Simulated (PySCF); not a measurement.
A run for PySCF: R-M06-2X/def2-TZVPP on CH3FOPb (SMILES C[O][Pb][F]), a point of a torsion scan. Elements past Kr take the def2 small-core potentials; no spin–orbit coupling.

```python
from pyscf import gto, dft

mol = gto.M(
    atom='''
    C    -1.06476515   -0.09110027    0.11184964
    O     0.08575238    0.67591151    0.00500368
    Pb    2.09508756    0.99785073   -0.16589499
    F     3.08292383   -0.61989344    0.78525253
    H    -1.48547129   -0.26714973   -0.88537820
    H    -1.81072813    0.44492666    0.71081492
    H    -0.86433385   -1.05853243    0.58562544
    ''',
    basis='def2-tzvpp',
    ecp={'Pb': 'def2-tzvpp'},
    charge=0, spin=0, verbose=4, max_memory=1800)
mf = dft.RKS(mol, xc='m062x').density_fit(auxbasis='def2-universal-jkfit')
mf.grids.level = 4
mf.conv_tol = 1e-9
mf.max_cycle = 150
mf.kernel()
mf.dip_moment()
```

The log:

```
PySCF version 2.14.0

[INPUT] verbose = 4
[INPUT] num. atoms = 7
[INPUT] num. electrons = 48
[INPUT] charge = 0
[INPUT] spin (= nelec alpha-beta = 2S) = 0
[INPUT] symmetry False subgroup None
[INPUT] Mole.unit = angstrom
[INPUT] Symbol           X                Y                Z      unit          X                Y                Z       unit  Magmom
[INPUT]  1 C     -1.064765150000  -0.091100270000   0.111849640000 AA   -2.012114520481  -0.172154560174   0.211365186731 Bohr   0.0
[INPUT]  2 O      0.085752380000   0.675911510000   0.005003680000 AA    0.162048512730   1.277287638341   0.009455584815 Bohr   0.0
[INPUT]  3 Pb     2.095087560000   0.997850730000  -0.165894990000 AA    3.959141695383   1.885664592897  -0.313496096537 Bohr   0.0
[INPUT]  4 F      3.082923830000  -0.619893440000   0.785252530000 AA    5.825881701595  -1.171428828015   1.483912220322 Bohr   0.0
[INPUT]  5 H     -1.485471290000  -0.267149730000  -0.885378200000 AA   -2.807133904004  -0.504839823952  -1.673122314660 Bohr   0.0
[INPUT]  6 H     -1.810728130000   0.444926660000   0.710814920000 AA   -3.421780251746   0.840789532917   1.343245524055 Bohr   0.0
[INPUT]  7 H     -0.864333850000  -1.058532430000   0.585625440000 AA   -1.633354256691  -2.000336386670   1.106671693178 Bohr   0.0

nuclear repulsion = 180.222835172069
number of shells = 67
number of NR pGTOs = 277
number of NR cGTOs = 185
basis = def2-tzvpp
ecp = {'Pb': 'def2-tzvpp'}


******** <class 'pyscf.df.df_jk.DFRKS'> ********
method = DFRKS
initial guess = minao
damping factor = 0
level_shift factor = 0
DIIS = <class 'pyscf.scf.diis.CDIIS'>
diis_start_cycle = 1
diis_space = 8
diis_damp = 0
SCF conv_tol = 1e-09
SCF conv_tol_grad = None
SCF max_cycles = 150
direct_scf = False
XC library pyscf.dft.libxc version 7.1.2
    S. Lehtola, C. Steigemann, M. J. T. Oliveira, and M. A. L. Marques,  SoftwareX 7, 1–5 (2018)
XC functionals = m062x
    Y. Zhao and D. G. Truhlar,  Theor. Chem. Acc. 120, 215 (2008)
    Y. Zhao and D. G. Truhlar,  Theor. Chem. Acc. 120, 215 (2008)
radial grids:
    Treutler-Ahlrichs [JCP 102, 346 (1995); DOI:10.1063/1.469408] (M4) radial grids

becke partition: Becke, JCP 88, 2547 (1988); DOI:10.1063/1.454033
pruning grids: <function nwchem_prune>
grids dens level: 4
symmetrized grids: False
atomic radii adjust function: <function treutler_atomic_radii_adjust>
small_rho_cutoff = 0
Set gradient conv threshold to 3.16228e-05
Initial guess from minao.
tot grids = 166168
******** <class 'pyscf.df.df.DF'> ********
auxbasis = def2-universal-jkfit
init E= -375.600167635278
  HOMO = -0.596424858939614  LUMO = -0.544758130818131  gap/eV = 1.40592
cycle= 1 E= -406.945330072291  delta_E= -31.3  |g|= 1.93  |ddm|= 10.4
  HOMO = -0.115316937553228  LUMO = -0.00341369600058172  gap/eV = 3.04504
cycle= 2 E= -407.255279358328  delta_E= -0.31  |g|= 1.73  |ddm|= 5.52
  HOMO = -0.329049557920116  LUMO = -0.0439348590105766  gap/eV = 7.75837
cycle= 3 E= -407.760744252552  delta_E= -0.505  |g|= 0.267  |ddm|= 2.06
  HOMO = -0.317364214566204  LUMO = -0.0634475992335659  gap/eV = 6.90942
cycle= 4 E= -407.767661301598  delta_E= -0.00692  |g|= 0.196  |ddm|= 0.309
  HOMO = -0.335890632926559  LUMO = -0.0634926178745694  gap/eV = 7.41233
cycle= 5 E= -407.77353572892  delta_E= -0.00587  |g|= 0.0346  |ddm|= 0.124
  HOMO = -0.331641090559814  LUMO = -0.0618796154173076  gap/eV = 7.34058
cycle= 6 E= -407.773761791184  delta_E= -0.000226  |g|= 0.0108  |ddm|= 0.0275
  HOMO = -0.334229776395794  LUMO = -0.0613193650902417  gap/eV = 7.42627
cycle= 7 E= -407.773788234083  delta_E= -2.64e-05  |g|= 0.00689  |ddm|= 0.0128
  HOMO = -0.333862793908865  LUMO = -0.0612004056092594  gap/eV = 7.41952
cycle= 8 E= -407.773796803053  delta_E= -8.57e-06  |g|= 0.00135  |ddm|= 0.0053
  HOMO = -0.33384148444238  LUMO = -0.0613052753323089  gap/eV = 7.41609
cycle= 9 E= -407.773797601953  delta_E= -7.99e-07  |g|= 0.000312  |ddm|= 0.00271
  HOMO = -0.333847341091354  LUMO = -0.0613128482370477  gap/eV = 7.41604
cycle= 10 E= -407.773797654142  delta_E= -5.22e-08  |g|= 0.000152  |ddm|= 0.000708
  HOMO = -0.333847996190709  LUMO = -0.0613108855896236  gap/eV = 7.41611
cycle= 11 E= -407.773797661694  delta_E= -7.55e-09  |g|= 3.3e-05  |ddm|= 0.000223
  HOMO = -0.333853954021775  LUMO = -0.0613117662197062  gap/eV = 7.41625
cycle= 12 E= -407.773797662371  delta_E= -6.77e-10  |g|= 1.2e-05  |ddm|= 6.85e-05
  HOMO = -0.333852653219307  LUMO = -0.0613125799694529  gap/eV = 7.41619
Extra cycle  E= -407.773797662399  delta_E= -2.75e-11  |g|= 1.16e-05  |ddm|= 2.05e-05
converged SCF energy = -407.773797662399
Dipole moment(X, Y, Z, Debye): -0.35777,  3.12268, -2.19250
```

Self-consistency was reached.

Cost: very roughly 29 core-seconds.
